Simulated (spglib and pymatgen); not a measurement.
# Y4MgNi in F-43m

```cif
data_Mg16Ni16Y64
_chemical_formula_sum 'Y64 Mg16 Ni16'
_space_group_name_H-M_alt 'F-43m'
_space_group_IT_number 216
_space_group_name_Hall 'F -4 2 3'
_cell_length_a 13.68920
_cell_length_b 13.68920
_cell_length_c 13.68920
_cell_angle_alpha 90.000
_cell_angle_beta 90.000
_cell_angle_gamma 90.000
loop_
_atom_site_label
_atom_site_type_symbol
_atom_site_symmetry_multiplicity
_atom_site_Wyckoff_symbol
_atom_site_fract_x
_atom_site_fract_y
_atom_site_fract_z
_atom_site_occupancy
Y1 Y 24 f 0.00000 0.00000 0.18784 1
Y2 Y 24 g 0.25000 0.25000 0.56403 1
Y3 Y 16 e 0.34602 0.34602 0.34602 1
Mg1 Mg 16 e 0.57907 0.57907 0.57907 1
Ni1 Ni 16 e 0.14186 0.14186 0.14186 1
```

Task: Decompose the zone-centre vibrations into irreducible representations and say which are IR or Raman active.

Result: Point group -43m, 24 atoms in the primitive cell, 72 modes. Γ = 5A1 + 5E + 7T1 + 12T2. Acoustic: T2. IR active: 11T2. Raman active: 5A1 + 5E + 11T2. Silent: 7T1. (Labels as in phonopy's character tables, standard setting.)

Structure: Materials Project mp-1207825, relaxed with DFT. Analysis: spglib and pymatgen, 0.01 Å.
